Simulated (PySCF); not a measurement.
Gas-phase reaction: 5 CH3SH = 5 H2S + C3H4 (allene) + 2 CH3

Method: PySCF energies plus ideal-gas RRHO corrections (1 bar). † marks an energy on the PBE0/def2-TZVP geometry and frequencies; other levels use their own. 6-31G* has spherical d functions here. Open shells (unrestricted): CH3 (multiplicity 2); the rest are closed-shell singlets. B3LYP is the form with VWN-RPA correlation. The harmonic model lacks anharmonicity and excited electronic states, which grow with temperature; levels with a mode under 35 cm⁻¹ are left out. Internal rotation in CH3SH is treated as a harmonic vibration of one conformer, which makes the entropy rough.

| level | ΔE electronic, kJ | ΔH°(298 K), kJ | ΔS°(298 K), J/K | ΔG°(1000 K), kJ |
|---|---|---|---|---|
| B3LYP/6-31G* | 607 | 523 | 395 | 116 |
| BLYP/def2-TZVP† | 493 | 412 | 394 | 7 |
| HF/def2-TZVP† | 412 | 331 | 394 | -75 |
| PBE/def2-SVP | 586 | 507 | 397 | 100 |
| PBE0/def2-TZVP | 592 | 511 | 394 | 106 |
ΔH° is lowest at HF/def2-TZVP† and highest at B3LYP/6-31G*. No reference value is set beside these.
